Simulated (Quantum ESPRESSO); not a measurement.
CsRb2InBr6: field gradients at the nuclei

```
CsInRb2Br6
1.0
    0.00000     6.09186     6.09186
    6.09186     0.00000     6.09186
    6.09186     6.09186     0.00000
Cs Rb In Br
1 2 1 6
Direct
  0.50000   0.50000   0.50000
  0.75000   0.75000   0.75000
  0.25000   0.25000   0.25000
  0.00000   0.00000   0.00000
  0.77775   0.22225   0.22225
  0.22225   0.77775   0.77775
  0.22225   0.77775   0.22225
  0.77775   0.22225   0.77775
  0.22225   0.22225   0.77775
  0.77775   0.77775   0.22225
```
Geometry: a computed entry of the Materials Project; it was not checked against measured cells. It is CsRb2InBr6 in Fm-3m; whether this form has been observed was not checked. Stability against distortions was not tested.

Convention: |Vzz| is the largest principal value, η_Q = (Vxx − Vyy)/Vzz, |C_Q| = |eQVzz/h|. Cores are frozen. Against all-electron runs on small test molecules, this scheme's |Vzz| missed by −5 % on Br. The structure is static (0 K, no zero-point motion).

Quadrupole moments taken as inputs (sizes, barn, from the tables of PySCF and pymatgen): ¹³³Cs 0.00343, ⁸⁵Rb 0.276, ¹¹⁵In 0.77, ⁷⁹Br 0.313.

Problem. What do the calculations give at each independent site (field gradients by the PAW reconstruction of the field gradient on a scalar-relativistic PBE ground state (a modified build of Quantum ESPRESSO, JTH datasets), 20 Ha, k-mesh 3×3×3 through Γ)?

Solution. 
| site | site symmetry | Vzz (a.u.) | η_Q | ∣C_Q∣ (MHz) |
|---|---|---|---|---|
| Cs (atom 1) | m-3m | 0 | – | 0 (¹³³Cs) |
| Rb (atoms 2, 3) | -43m | 0 | – | 0 (⁸⁵Rb) |
| In (atom 4) | m-3m | 0 | – | 0 (¹¹⁵In) |
| Br (atoms 5, 6, 7, 8, 9, 10) | 4mm | 2.472 | 0.00 | 182 (⁷⁹Br) |
